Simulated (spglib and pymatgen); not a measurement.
**KRb(Fe₂S₃)₂: a form to analyse**

Input:

```cif
data_Fe4KRbS6
_chemical_formula_sum 'K1 Rb1 Fe4 S6'
_space_group_name_H-M_alt 'P 1'
_space_group_IT_number 1
_cell_length_a 5.17763
_cell_length_b 7.19366
_cell_length_c 7.19366
_cell_angle_alpha 77.217
_cell_angle_beta 90.000
_cell_angle_gamma 90.000
loop_
_space_group_symop_operation_xyz
  'x, y, z'
loop_
_atom_site_label
_atom_site_type_symbol
_atom_site_fract_x
_atom_site_fract_y
_atom_site_fract_z
_atom_site_occupancy
K1 K 0.50000 0.32953 0.32953 1
Rb1 Rb 0.00000 0.67064 0.67064 1
Fe1 Fe 0.75023 0.85784 0.14144 1
Fe2 Fe 0.24977 0.14144 0.85784 1
Fe3 Fe 0.24977 0.85784 0.14144 1
Fe4 Fe 0.75023 0.14144 0.85784 1
S1 S 0.00000 0.61736 0.16968 1
S2 S 0.00000 0.16968 0.61736 1
S3 S 0.50000 0.83435 0.38031 1
S4 S 0.50000 0.38031 0.83435 1
S5 S 0.00000 0.10806 0.10806 1
S6 S 0.50000 0.89150 0.89150 1
```

Reduce this cell to its standard setting and name the space group.

Orthorhombic, point group mm2, Pearson symbol oS24; the primitive cell holds 12 atoms. Sites, in one of the equivalent choices of origin:

Space group Amm2 (No. 38); a = 5.1776 Å, b = 8.9776 Å, c = 11.2427 Å, α = 90.00°, β = 90.00°, γ = 90.00°

```tsv
atom	site	symmetry	x	y	z
K	2b	mm2	0.5000	0.5000	0.8295
Rb	2a	mm2	0.0000	0.0000	0.6706
Fe	8f	1	0.2498	0.3582	0.4996
S	4d	m..	0.0000	0.2238	0.3935
S	4e	m..	0.5000	0.2730	0.1073
S	2a	mm2	0.0000	0.0000	0.1081
S	2b	mm2	0.5000	0.5000	0.3915
```

Structure: Materials Project mp-1223357, relaxed with DFT. (spglib and pymatgen; tolerance 0.01 Å.)
